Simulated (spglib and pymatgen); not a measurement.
Space group I4/mmm (No. 139); a = b = 3.900 Å, c = 13.154 Å, α = β = γ = 90.00°

```csv
atom,site,symmetry,x,y,z
K,2a,4/mmm,0.0000,0.0000,0.0000
P,4e,4mm,0.0000,0.0000,0.3463
Rh,4d,-4m2,0.0000,0.5000,0.2500
```

Q: List all atoms of the conventional cell.

A: 10 atoms, in fractional coordinates:

```json
[
 {"atom": "K", "x": "0.0000", "y": "0.0000", "z": "0.0000"},
 {"atom": "K", "x": "0.5000", "y": "0.5000", "z": "0.5000"},
 {"atom": "P", "x": "0.0000", "y": "0.0000", "z": "0.3463"},
 {"atom": "P", "x": "0.0000", "y": "0.0000", "z": "0.6537"},
 {"atom": "P", "x": "0.5000", "y": "0.5000", "z": "0.1537"},
 {"atom": "P", "x": "0.5000", "y": "0.5000", "z": "0.8463"},
 {"atom": "Rh", "x": "0.0000", "y": "0.5000", "z": "0.2500"},
 {"atom": "Rh", "x": "0.0000", "y": "0.5000", "z": "0.7500"},
 {"atom": "Rh", "x": "0.5000", "y": "0.0000", "z": "0.2500"},
 {"atom": "Rh", "x": "0.5000", "y": "0.0000", "z": "0.7500"}
]
```

The structure is the DFT-relaxed one (GGA, GGA+U or r2SCAN) of Materials Project entry mp-12098. (spglib and pymatgen; tolerance 0.01 Å.)
